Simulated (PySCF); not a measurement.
Method: B3LYP-D3(BJ)/def2-TZVP (PySCF 2.14.0). Isolated molecules, 0 K electronic values unless said otherwise. One relaxed conformer stands for a flexible species; it need not be the lowest. B3LYP has the VWN-RPA correlation part, as in Gaussian. Delta-SCF ions had no search for a lower state. Excitations are Tamm–Dancoff values on a coarser integration grid. The basis has no diffuse functions, so Rydberg states are missing or too high.

Reference species (SMILES): `OC1=COC1` (H–O–C–C torsion 0°) (neutral, multiplicity 1).

```
Quantity                                        Value
-------------------------------------------  --------
T1 excitation (TDA)                           3.93 eV
vertical ionisation energy (Delta-SCF)        8.27 eV
HOMO                                         -5.68 eV
brightest of the four lowest singlets (TDA)   6.31 eV
```

Changed species: `O=C=CCO`.

What does the change do to the T1 excitation (TDA), vertical ionisation energy (Delta-SCF), HOMO and brightest of the four lowest singlets (TDA)?

the T1 excitation (TDA) falls by 0.51 eV, to 3.42 eV; the vertical ionisation energy (Delta-SCF) increases by 1.13 eV, to 9.40 eV; the HOMO falls by 1.20 eV, to -6.88 eV; the brightest of the four lowest singlets (TDA) goes up by 0.24 eV, to 6.55 eV.
